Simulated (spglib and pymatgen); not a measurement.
HfCrSi in Pnma

Space group Pnma (No. 62); a = 6.730 Å, b = 3.457 Å, c = 7.856 Å, α = 90.00°, β = 90.00°, γ = 90.00°

| atom | site | symmetry | x | y | z |
|---|---|---|---|---|---|
| Hf | 4c | .m. | 0.0415 | 0.2500 | 0.3298 |
| Cr | 4c | .m. | 0.1263 | 0.2500 | 0.9385 |
| Si | 4c | .m. | 0.2388 | 0.7500 | 0.1317 |

Task: List all atoms of the conventional cell.

Result: 12 atoms, in fractional coordinates:

| atom | x | y | z |
|---|---|---|---|
| Hf | 0.0415 | 0.2500 | 0.3298 |
| Hf | 0.4585 | 0.7500 | 0.8298 |
| Hf | 0.5415 | 0.2500 | 0.1702 |
| Hf | 0.9585 | 0.7500 | 0.6702 |
| Cr | 0.1263 | 0.2500 | 0.9385 |
| Cr | 0.3737 | 0.7500 | 0.4385 |
| Cr | 0.6263 | 0.2500 | 0.5615 |
| Cr | 0.8737 | 0.7500 | 0.0615 |
| Si | 0.2388 | 0.7500 | 0.1317 |
| Si | 0.2612 | 0.2500 | 0.6317 |
| Si | 0.7388 | 0.7500 | 0.3683 |
| Si | 0.7612 | 0.2500 | 0.8683 |

The structure is the DFT-relaxed one (GGA, GGA+U or r2SCAN) of Materials Project entry mp-1102342. By spglib and pymatgen, symprec 0.01 Å.
